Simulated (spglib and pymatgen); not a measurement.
Space group Pnma (No. 62); a = 7.3416 Å, b = 9.5051 Å, c = 6.4597 Å, α = 90.00°, β = 90.00°, γ = 90.00°

```csv
atom,site,symmetry,x,y,z
Sm,8d,1,0.1752,0.5674,0.1730
Sm,4c,.m.,0.4548,0.2500,0.1391
Ru,4c,.m.,0.1122,0.2500,0.9600
```

### Question
List all atoms of the conventional cell.

### Answer
16 atoms, in fractional coordinates:

```tsv
atom	x	y	z
Sm	0.1752	0.5674	0.1730
Sm	0.1752	0.9326	0.1730
Sm	0.3248	0.0674	0.6730
Sm	0.3248	0.4326	0.6730
Sm	0.6752	0.5674	0.3270
Sm	0.6752	0.9326	0.3270
Sm	0.8248	0.0674	0.8270
Sm	0.8248	0.4326	0.8270
Sm	0.0452	0.7500	0.6391
Sm	0.4548	0.2500	0.1391
Sm	0.5452	0.7500	0.8609
Sm	0.9548	0.2500	0.3609
Ru	0.1122	0.2500	0.9600
Ru	0.3878	0.7500	0.4600
Ru	0.6122	0.2500	0.5400
Ru	0.8878	0.7500	0.0400
```

Structure: Materials Project mp-1188125, relaxed with DFT. Analysis: spglib and pymatgen, 0.01 Å.
